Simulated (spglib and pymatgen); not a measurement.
V3(Co10B3)2 structure problem

```yaml
crystal:
  lattice:
    - [0.00000, 5.20711, 5.20711]
    - [5.20711, 0.00000, 5.20711]
    - [5.20711, 5.20711, 0.00000]
  atoms:
    - { symbol: V, position: [0.00000, 0.00000, 0.00000] }
    - { symbol: V, position: [0.75000, 0.75000, 0.75000] }
    - { symbol: V, position: [0.25000, 0.25000, 0.25000] }
    - { symbol: Co, position: [0.61991, 0.61991, 0.14027] }
    - { symbol: Co, position: [0.38009, 0.38009, 0.85973] }
    - { symbol: Co, position: [0.38009, 0.85973, 0.38009] }
    - { symbol: Co, position: [0.61991, 0.14027, 0.61991] }
    - { symbol: Co, position: [0.61991, 0.61991, 0.61991] }
    - { symbol: Co, position: [0.38009, 0.38009, 0.38009] }
    - { symbol: Co, position: [0.85973, 0.38009, 0.38009] }
    - { symbol: Co, position: [0.14027, 0.61991, 0.61991] }
    - { symbol: Co, position: [0.00000, 0.00000, 0.33920] }
    - { symbol: Co, position: [0.00000, 0.00000, 0.66080] }
    - { symbol: Co, position: [0.33920, 0.66080, 0.00000] }
    - { symbol: Co, position: [0.66080, 0.33920, 0.00000] }
    - { symbol: Co, position: [0.33920, 0.00000, 0.00000] }
    - { symbol: Co, position: [0.66080, 0.00000, 0.00000] }
    - { symbol: Co, position: [0.00000, 0.33920, 0.66080] }
    - { symbol: Co, position: [0.00000, 0.66080, 0.33920] }
    - { symbol: Co, position: [0.00000, 0.33920, 0.00000] }
    - { symbol: Co, position: [0.00000, 0.66080, 0.00000] }
    - { symbol: Co, position: [0.66080, 0.00000, 0.33920] }
    - { symbol: Co, position: [0.33920, 0.00000, 0.66080] }
    - { symbol: B, position: [0.72610, 0.72610, 0.27390] }
    - { symbol: B, position: [0.27390, 0.27390, 0.72610] }
    - { symbol: B, position: [0.27390, 0.72610, 0.72610] }
    - { symbol: B, position: [0.72610, 0.27390, 0.27390] }
    - { symbol: B, position: [0.72610, 0.27390, 0.72610] }
    - { symbol: B, position: [0.27390, 0.72610, 0.27390] }
```

Problem. Determine the space group and list the independent atoms.

Solution. Cubic, point group m-3m, Pearson symbol cF116; the primitive cell holds 29 atoms. Sites, in one of the equivalent choices of origin:

Space group Fm-3m (No. 225); a = b = c = 10.4142 Å, α = β = γ = 90.00°

| atom | site | symmetry | x | y | z |
|---|---|---|---|---|---|
| V | 4a | m-3m | 0.0000 | 0.0000 | 0.0000 |
| V | 8c | -43m | 0.2500 | 0.2500 | 0.2500 |
| Co | 32f | .3m | 0.3801 | 0.3801 | 0.3801 |
| Co | 48h | m.m2 | 0.0000 | 0.1696 | 0.1696 |
| B | 24e | 4m.m | 0.0000 | 0.0000 | 0.2739 |

The structure is the DFT-relaxed one (GGA, GGA+U or r2SCAN) of Materials Project entry mp-1193521. Analysis: spglib and pymatgen, 0.01 Å.
